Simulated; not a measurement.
Input (HF/aug-cc-pVQZ):

Input for the program:
```yaml
crystal:
  periodic: [false, false, false]
  atoms:
    - {symbol: C, position_ang: [1.43673347, 0.57648017, -0.84040338]}
    - {symbol: Se, position_ang: [0.47520126, -0.43726147, 0.37693803]}
    - {symbol: C, position_ang: [-1.20517257, 0.59640465, 0.35660212]}
    - {symbol: C, position_ang: [-1.97648129, 0.47364151, -0.94630578]}
    - {symbol: H, position_ang: [1.12929210, 1.58567134, -1.06995736]}
    - {symbol: H, position_ang: [2.42116029, 0.22890730, -1.11127065]}
    - {symbol: H, position_ang: [-0.93640566, 1.62882835, 0.57752650]}
    - {symbol: H, position_ang: [-1.77348710, 0.20873884, 1.20153263]}
    - {symbol: H, position_ang: [-2.25389906, -0.56238967, -1.14276636]}
    - {symbol: H, position_ang: [-1.38260379, 0.82712431, -1.78935315]}
    - {symbol: H, position_ang: [-2.89137722, 1.07085128, -0.90096217]}
basis:
  gaussian:
    orbitals: aug-cc-pVQZ
hamiltonian:
  xc: hf
total_charge: 1
```

Output:

```
Functional definition: HF
integrals: 1.42 GiB planned
1887 factors; their error is unknown
mean field: 3.67 GiB planned
mean field evaluation 1: about -68492.8929 eV, gradient 4.8e1 eV
mean field evaluation 2: about -68497.1451 eV, gradient 2.7e1 eV
mean field evaluation 4: about -68498.9390 eV, gradient 2.4e0 eV
mean field evaluation 8: about -68498.9615 eV, gradient 1.7e-1 eV
mean field evaluation 16: about -68495.4860 eV, gradient 1.5e1 eV
mean field evaluation 32: about -68499.6444 eV, gradient 7.8e-2 eV
mean field -68499.64444225 eV, -2517.3155025262 hartree, gradient 2.8e-5 eV, S^2 0.000000; 0 other end points of the search recorded, 0 dependent functions left out
reference -68499.64444225 eV, -2517.3155025262 hartree; 29, 29 occupied and 626, 626 virtual orbitals, 1887 factors
Total energy: -68499.64444225 eV, -2517.3155025262 hartree
```

This state (charge 1, singlet) is run at the relaxed geometry of the species with charge 0 and multiplicity 2.
